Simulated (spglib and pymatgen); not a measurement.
Space group Cmcm (No. 63); a = 4.0400 Å, b = 14.9698 Å, c = 6.5076 Å, α = 90.00°, β = 90.00°, γ = 90.00°

| atom | site | symmetry | x | y | z |
|---|---|---|---|---|---|
| Tm | 4c | m2m | 0.0000 | 0.1211 | 0.7500 |
| Ga | 4b | 2/m.. | 0.0000 | 0.5000 | 0.0000 |
| Ga | 4c | m2m | 0.0000 | 0.0695 | 0.2500 |
| Ga | 8f | m.. | 0.0000 | 0.6850 | 0.0513 |
| Ni | 4c | m2m | 0.0000 | 0.2244 | 0.2500 |

Problem. What layers does a cut along (100) meet, and what is the surface unit cell?

Solution. Surface mesh 6.508 Å × 14.970 Å, angle 90.0°, area 97.42 Å². The stacking repeats (up to a lateral shift) every 2.020 Å. Layers (atoms within 0.1 Å grouped), per mesh:

```
layer  height (Å)        atoms  gap to next (Å)
-----  ----------  -----------  ---------------
1            0.00  Ga8 Ni2 Tm2             2.02
```

Structure: Materials Project mp-1095433, relaxed with DFT. Worked out with spglib and pymatgen to 0.01 Å.
